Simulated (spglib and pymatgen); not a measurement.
**CoPS in P2₁3**

Space group P2₁3 (No. 198); a = b = c = 5.4016 Å, α = β = γ = 90.00°

```tsv
atom	site	symmetry	x	y	z
Co	4a	.3.	0.9975	0.9975	0.9975
P	4a	.3.	0.3857	0.3857	0.3857
S	4a	.3.	0.6148	0.6148	0.6148
```

In the conventional cell, repeated periodically, the P atom at (0.3857, 0.3857, 0.3857) of the first cell is replaced by Sc; no atom relaxes.

Problem. Give the symmetry of the changed crystal and its independent sites.

Solution. Trigonal, point group 3 (order 3, from 12), Pearson symbol hR12. Sites in one of the equivalent settings:

Space group R3, hexagonal axes (No. 146); a = 7.639 Å, b = 7.639 Å, c = 9.356 Å, α = 90.00°, β = 90.00°, γ = 120.00°

```
atom  site  symmetry       x       y       z
----  ----  --------  ------  ------  ------
Co      9b         1  0.0016  0.4984  0.0008
Co      3a        3.  0.0000  0.0000  0.9975
P       9b         1  0.4095  0.0905  0.2048
Sc      3a        3.  0.0000  0.0000  0.3857
S       9b         1  0.2568  0.2432  0.1284
S       3a        3.  0.0000  0.0000  0.6148
```

Coordinates from mp-1226003 of the Materials Project (computed, not measured). (spglib and pymatgen; tolerance 0.01 Å.)
